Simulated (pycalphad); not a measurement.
All values are pycalphad results on the COST 507 light-alloy database (1999) (1 atm), not direct measurements. These are 1990s assessments: newer ones move some temperatures and phases. Phase fractions are per mole of atoms.

Q: Give the equilibrium state of Ta-88.9Al (at.%) at 1077 °C.

A: 
```
T = 1350.00 K, P = 101325 Pa, N = 1 mol of atoms
G = -81003 J/mol, H = 22920 J/mol, S = 76.98 J/(mol K)  (SER reference)
chemical potentials (J/mol): Ta -167110, Al -70251
phase             fraction      x(Ta)      x(Al)
LIQUID              0.5677     0.0051     0.9949
AL3M_D022           0.4323     0.2500     0.7500
```

Q: Give the equilibrium state of Ta-88.9Al (at.%) at 277 °C.

A: 
```
T = 550.00 K, P = 101325 Pa, N = 1 mol of atoms
G = -31604 J/mol, H = -7929 J/mol, S = 43.05 J/(mol K)  (SER reference)
chemical potentials (J/mol): Ta -142791, Al -17722
phase             fraction      x(Ta)      x(Al)
FCC_A1              0.5560   1.36e-05     1.0000
AL3M_D022           0.4440     0.2500     0.7500
```

Database names, with the compositions (at.%) that they take in these runs: AL3M_D022: Al 75 Ta 25. FCC_A1 is fcc.
